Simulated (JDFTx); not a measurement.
An input for a modified build of JDFTx (Fe(100), CANDLE, water, 1 M KCl; bohr, hartree) and the course of its log:

```
lattice \
  5.4103614838 0.0000000000 0.0000000000 \
  0.0000000000 5.4103614838 0.0000000000 \
  0.0000000000 0.0000000000 41.0070569044
coords-type Lattice
ion Fe 0.0000000000 0.0000000000 -0.1319373270 0
ion Fe 0.5000000000 0.5000000000 -0.0659686640 0
ion Fe 0.0000000000 0.0000000000 0.0000000000 0
ion Fe 0.5000000000 0.5000000000 0.0659686640 0
ion Fe 0.0000000000 0.0000000000 0.1319373270 0
ion-species pseudo/fe_pbe_v1.5.upf
elec-cutoff 20 100
elec-ex-corr gga-PBE
coulomb-interaction Slab 001
coulomb-truncation-embed 0 0 0
kpoint-folding 10 10 1
elec-smearing Fermi 0.004
elec-n-bands 47
spintype z-spin
elec-initial-magnetization 12 no
initial-magnetic-moments Fe 2.4 2.4 2.4 2.4 2.4
electronic-scf nIterations 100 energyDiffThreshold 1e-08 mixFraction 0.3
fluid LinearPCM
pcm-variant CANDLE
fluid-solvent H2O
fluid-cation K+ 1
fluid-anion Cl- 1
fluid-minimize nIterations 400 knormThreshold 1e-11
wavefunction read vac.wfns
elec-initial-eigenvals vac.eigenvals
dump-name f0.$VAR
dump End State Ecomponents EigStats BandEigs Forces ElecDensity IonicPositions Fillings Kpoints Dtot FluidDebug BoundCharge FluidDensity
```

```
[one cycle in 5 is shown, and the last three; fluid-solver lines are left out]
	FillingsUpdate:  mu: -0.129146121  nElectrons: 80.000000  magneticMoment: [ Abs: 13.41534  Tot: +12.75728 ]
SCF: Cycle:  0   F: -621.846756041695016   dF: +1.091e-04   |Residual|: 4.158e-03   |deigs|: 3.826e-04
	FillingsUpdate:  mu: -0.126557748  nElectrons: 80.000000  magneticMoment: [ Abs: 13.41755  Tot: +12.75785 ]
SCF: Cycle:  5   F: -621.846906272552019   dF: -6.271e-07   |Residual|: 7.778e-04   |deigs|: 4.836e-04
	FillingsUpdate:  mu: -0.124961604  nElectrons: 80.000000  magneticMoment: [ Abs: 13.41668  Tot: +12.75823 ]
SCF: Cycle: 10   F: -621.846910659787341   dF: -1.441e-07   |Residual|: 1.685e-04   |deigs|: 2.241e-04
	FillingsUpdate:  mu: -0.124812504  nElectrons: 80.000000  magneticMoment: [ Abs: 13.41685  Tot: +12.75827 ]
SCF: Cycle: 15   F: -621.846911304344076   dF: -1.237e-07   |Residual|: 1.106e-04   |deigs|: 5.832e-06
	FillingsUpdate:  mu: -0.124819440  nElectrons: 80.000000  magneticMoment: [ Abs: 13.41670  Tot: +12.75821 ]
SCF: Cycle: 20   F: -621.846911460377441   dF: -1.044e-07   |Residual|: 5.932e-05   |deigs|: 3.414e-05
	FillingsUpdate:  mu: -0.124827037  nElectrons: 80.000000  magneticMoment: [ Abs: 13.41668  Tot: +12.75819 ]
SCF: Cycle: 25   F: -621.846911671131693   dF: +5.012e-09   |Residual|: 2.166e-04   |deigs|: 6.470e-06
	FillingsUpdate:  mu: -0.124770142  nElectrons: 80.000000  magneticMoment: [ Abs: 13.41660  Tot: +12.75821 ]
SCF: Cycle: 30   F: -621.846911115623016   dF: +1.556e-08   |Residual|: 4.812e-04   |deigs|: 1.742e-06
	FillingsUpdate:  mu: -0.124853748  nElectrons: 80.000000  magneticMoment: [ Abs: 13.41664  Tot: +12.75819 ]
SCF: Cycle: 35   F: -621.846912354014762   dF: -2.745e-07   |Residual|: 2.546e-04   |deigs|: 5.439e-06
	FillingsUpdate:  mu: -0.124835114  nElectrons: 80.000000  magneticMoment: [ Abs: 13.41659  Tot: +12.75818 ]
SCF: Cycle: 40   F: -621.846912736106901   dF: -1.974e-07   |Residual|: 3.635e-04   |deigs|: 2.097e-05
	FillingsUpdate:  mu: -0.124837797  nElectrons: 80.000000  magneticMoment: [ Abs: 13.41662  Tot: +12.75818 ]
SCF: Cycle: 45   F: -621.846913267221112   dF: -9.332e-08   |Residual|: 6.643e-04   |deigs|: 6.010e-06
	FillingsUpdate:  mu: -0.124836861  nElectrons: 80.000000  magneticMoment: [ Abs: 13.41659  Tot: +12.75818 ]
SCF: Cycle: 50   F: -621.846913732576013   dF: -1.895e-07   |Residual|: 8.156e-04   |deigs|: 2.544e-05
	FillingsUpdate:  mu: -0.124775369  nElectrons: 80.000000  magneticMoment: [ Abs: 13.41668  Tot: +12.75819 ]
SCF: Cycle: 55   F: -621.846911688830687   dF: +1.134e-06   |Residual|: 1.377e-03   |deigs|: 3.514e-05
	FillingsUpdate:  mu: -0.125047591  nElectrons: 80.000000  magneticMoment: [ Abs: 13.41649  Tot: +12.75815 ]
SCF: Cycle: 60   F: -621.846914176873270   dF: +2.046e-08   |Residual|: 3.153e-04   |deigs|: 4.817e-05
	FillingsUpdate:  mu: -0.125044508  nElectrons: 80.000000  magneticMoment: [ Abs: 13.41645  Tot: +12.75817 ]
SCF: Cycle: 65   F: -621.846914664169731   dF: -1.594e-07   |Residual|: 3.431e-04   |deigs|: 3.014e-06
	FillingsUpdate:  mu: -0.124988110  nElectrons: 80.000000  magneticMoment: [ Abs: 13.41636  Tot: +12.75817 ]
SCF: Cycle: 70   F: -621.846916338496271   dF: -4.831e-07   |Residual|: 6.627e-04   |deigs|: 1.439e-05
	FillingsUpdate:  mu: -0.124965242  nElectrons: 80.000000  magneticMoment: [ Abs: 13.41634  Tot: +12.75816 ]
SCF: Cycle: 75   F: -621.846917513158814   dF: -8.553e-08   |Residual|: 1.289e-03   |deigs|: 6.696e-06
	FillingsUpdate:  mu: -0.124923796  nElectrons: 80.000000  magneticMoment: [ Abs: 13.41631  Tot: +12.75817 ]
SCF: Cycle: 80   F: -621.846919125899490   dF: +1.268e-07   |Residual|: 1.741e-03   |deigs|: 2.786e-05
	FillingsUpdate:  mu: -0.124977879  nElectrons: 80.000000  magneticMoment: [ Abs: 13.41629  Tot: +12.75818 ]
SCF: Cycle: 85   F: -621.846921380217054   dF: -7.589e-07   |Residual|: 2.378e-03   |deigs|: 2.537e-05
	FillingsUpdate:  mu: -0.125032852  nElectrons: 80.000000  magneticMoment: [ Abs: 13.41614  Tot: +12.75817 ]
SCF: Cycle: 90   F: -621.846923643253945   dF: -9.379e-07   |Residual|: 2.522e-03   |deigs|: 6.176e-05
	FillingsUpdate:  mu: -0.125089326  nElectrons: 80.000000  magneticMoment: [ Abs: 13.41569  Tot: +12.75816 ]
SCF: Cycle: 95   F: -621.846927234894110   dF: -1.093e-06   |Residual|: 8.483e-04   |deigs|: 6.192e-05
	FillingsUpdate:  mu: -0.125094207  nElectrons: 80.000000  magneticMoment: [ Abs: 13.41560  Tot: +12.75817 ]
SCF: Cycle: 97   F: -621.846928058649610   dF: -3.809e-07   |Residual|: 4.603e-04   |deigs|: 3.490e-05
	FillingsUpdate:  mu: -0.125099740  nElectrons: 80.000000  magneticMoment: [ Abs: 13.41546  Tot: +12.75817 ]
SCF: Cycle: 98   F: -621.846928347164521   dF: -2.885e-07   |Residual|: 2.673e-04   |deigs|: 6.982e-06
	FillingsUpdate:  mu: -0.125124867  nElectrons: 80.000000  magneticMoment: [ Abs: 13.41540  Tot: +12.75817 ]
SCF: Cycle: 99   F: -621.846928734362450   dF: -3.872e-07   |Residual|: 2.099e-04   |deigs|: 2.772e-05
SCF: None of the convergence criteria satisfied after 100 iterations.
IonicMinimize: Iter:   0  F: -621.846928734362450  |grad|_K:  0.000e+00
IonicMinimize: Converged (|grad|_K<1.000000e-04).
```

This run gave no converged result. The loop ran out of cycles short of its threshold. It has stalled and not diverged: the last ten energies span 5e-06 Ha, so the total is near its end, but levels, forces and charges aren't shown converged.
